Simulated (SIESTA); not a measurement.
Worked example: relaxation of cell and atoms of AlNi (Pm-3m, 2 atoms in the cell) in SIESTA.

Computed with GGA PBE, numerical atomic orbitals DZP, PseudoDojo PBE standard norm-conserving potentials (rewritten from UPF to PSML) (SIESTA 5.4.2).

```
CELL_PARAMETERS angstrom
      2.86686     0.00000     0.00000
      0.00000     2.86686     0.00000
      0.00000     0.00000     2.86686
ATOMIC_POSITIONS crystal
  Al 0.50000 0.50000 0.50000
  Ni 0.00000 0.00000 0.00000
```

Reference input (self-consistent single point, DFT, GGA PBE, numerical atomic orbitals DZP, PseudoDojo PBE standard norm-conserving potentials (rewritten from UPF to PSML)): XC.functional = GGA; XC.authors = PBE; potentials = PseudoDojo PBE standard; PAO.BasisSize = DZP; PAO.EnergyShift = 0.01 Ry; MeshCutoff = 300 Ry; kgrid.MonkhorstPack = 11 11 11; OccupationFunction = MP; OccupationMPOrder = 0; ElectronicTemperature = 0.136 eV; MaxSCFIterations = 150; SCF.Mixer.Method = Pulay. This run's input differs from it in these lines:

```diff
@@ -42,2 +42,7 @@
 Diag.ParallelOverK           true
+MD.TypeOfRun                 CG
+MD.Steps                     40
+MD.MaxForceTol               0.02 eV/Ang
+MD.VariableCell              true
+MD.MaxStressTol              0.05 GPa
 WriteForces                  true
```

Output, abridged:

```
        iscf     Eharris(eV)        E_KS(eV)     FreeEng(eV)     dDmax    Ef(eV) dHmax(eV)
   scf:    1    -4574.415113    -4613.391702    -4613.415308  1.407013 -2.238927 27.098162
   scf:    2    -4609.479056    -4625.484232    -4625.489914  0.615229 -5.640429 12.382848
   scf:    3    -4630.146707    -4628.906990    -4628.916797  0.103196 -4.794764  1.306750
   scf:    4    -4628.193962    -4628.753068    -4628.766724  0.043339 -4.428935  3.211593
   scf:    5    -4628.917115    -4628.964032    -4628.974710  0.048533 -4.730270  0.587857
   scf:    6    -4628.961073    -4628.969864    -4628.981356  0.010539 -4.661928  0.284467
   scf:    7    -4628.972142    -4628.971821    -4628.983057  0.002906 -4.687676  0.019508
   scf:    8    -4628.971794    -4628.971812    -4628.983066  0.000163 -4.686162  0.001017
   scf:    9    -4628.971812    -4628.971812    -4628.983066  0.000150 -4.686338  0.000260
   scf:   10    -4628.971812    -4628.971812    -4628.983066  0.000000 -4.686336  0.000230
SCF Convergence by DM+H criterion
max |DM_out - DM_in|         :     0.0000003470
max |H_out - H_in|      (eV) :     0.0002299415
SCF cycle converged after 10 iterations

Using DM_out to compute the final energy and forces

siesta: E_KS(eV) =            -4628.9718

siesta: E_KS - E_eggbox =     -4628.9718

siesta: Atomic forces (eV/Ang):
     1   -0.000000   -0.000000    0.000000
   [... lines left out ...]
siesta: Pressure (static):         26.19143264  kBar
siesta: Pressure (total):         26.19143264  kBar
No target stress found, assuming hydrostatic MD.TargetPressure.
Target stress (kBar)
outcell: Cell volume (Ang**3)        :     23.8589
        iscf     Eharris(eV)        E_KS(eV)     FreeEng(eV)     dDmax    Ef(eV) dHmax(eV)
siesta: Pressure (static):         11.04305002  kBar
siesta: Pressure (total):         11.04305002  kBar
   [... lines left out ...]
outcell: Cell angles (23,13,12) (deg):     90.0000     90.0000     90.0000
outcell: Cell volume (Ang**3)        :     23.8589

siesta: Program's energy decomposition (eV):
siesta: FreeEng =     -4628.986202

siesta: Stress tensor (static) (eV/Ang**3):
siesta:    -0.006892    0.000000   -0.000000
siesta:     0.000000   -0.006892   -0.000000
siesta:    -0.000000   -0.000000   -0.006893

siesta: Constrained stress tensor (static) (eV/Ang**3):
siesta:    -0.006892    0.000000   -0.000000
siesta:     0.000000   -0.006892   -0.000000
siesta:    -0.000000   -0.000000   -0.006893

siesta: Cell volume =         23.858851 Ang**3

siesta: Pressure (static):
siesta:                Solid            Molecule  Units
siesta:           0.00007507          0.00007506  Ry/Bohr**3
siesta:           0.00689253          0.00689132  eV/Ang**3
siesta:          11.04305002         11.04110805  kBar
```

The relaxation ended unconverged. 

The starting cell comes from a database of computed structures (which also holds hypothetical and non-ambient phases and stackings), without a prior relaxation at this level. Its lattice was rescaled by a random factor within 2.5 % of one. Values carry the incompleteness of an atom-centred basis.

Cost on one core of a shared machine: roughly 9 min.
